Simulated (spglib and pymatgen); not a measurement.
## Cs3CdH5: one structure

```yaml
crystal:
  lattice:
    - [-4.20163, 4.20163, 6.34095]
    - [4.20163, -4.20163, 6.34095]
    - [4.20163, 4.20163, -6.34095]
  atoms:
    - { symbol: Cs, position: [0.81940, 0.31940, 0.13880] }
    - { symbol: Cs, position: [0.18060, 0.68060, 0.86120] }
    - { symbol: Cs, position: [0.31940, 0.18060, 0.50000] }
    - { symbol: Cs, position: [0.68060, 0.81940, 0.50000] }
    - { symbol: Cs, position: [0.25000, 0.25000, 0.00000] }
    - { symbol: Cs, position: [0.75000, 0.75000, 0.00000] }
    - { symbol: Cd, position: [0.25000, 0.75000, 0.50000] }
    - { symbol: Cd, position: [0.75000, 0.25000, 0.50000] }
    - { symbol: H, position: [0.00000, 0.00000, 0.00000] }
    - { symbol: H, position: [0.50000, 0.50000, 0.00000] }
    - { symbol: H, position: [0.28647, 0.53927, 0.50000] }
    - { symbol: H, position: [0.71353, 0.46073, 0.50000] }
    - { symbol: H, position: [0.53927, 0.03927, 0.25280] }
    - { symbol: H, position: [0.46073, 0.96073, 0.74720] }
    - { symbol: H, position: [0.03927, 0.78647, 0.50000] }
    - { symbol: H, position: [0.96073, 0.21353, 0.50000] }
    - { symbol: H, position: [0.78647, 0.28647, 0.74720] }
    - { symbol: H, position: [0.21353, 0.71353, 0.25280] }
```

Problem. Give it as an XYZ file.

Solution. 
```xyz
18
Lattice="-4.2016 4.2016 6.3410 4.2016 -4.2016 6.3410 4.2016 4.2016 -6.3410" Properties=species:S:1:pos:R:3 pbc="T T T"
Cs    -1.5176     2.6840     6.3409
Cs     5.7193     1.5176     0.0000
Cs     1.5176     2.6840     0.0000
Cs     2.6840     1.5176     6.3410
Cs     0.0000     0.0000     3.1705
Cs     0.0000     0.0000     9.5114
Cd     4.2016     0.0000     3.1705
Cd     0.0000     4.2016     3.1705
H      0.0000     0.0000     0.0000
H      0.0000     0.0000     6.3410
H      3.1630     1.0386     2.0655
H      1.0386     3.1630     4.2754
H     -1.0386     3.1630     2.0655
H      5.2403     1.0386     4.2754
H      5.2403    -1.0386     2.0655
H     -1.0386     5.2403     4.2754
H      1.0386     5.2403     2.0655
H      3.1630    -1.0386     4.2754
```

The structure is the DFT-relaxed one (GGA, GGA+U or r2SCAN) of Materials Project entry mp-1184118. Analysis: spglib and pymatgen, 0.01 Å.
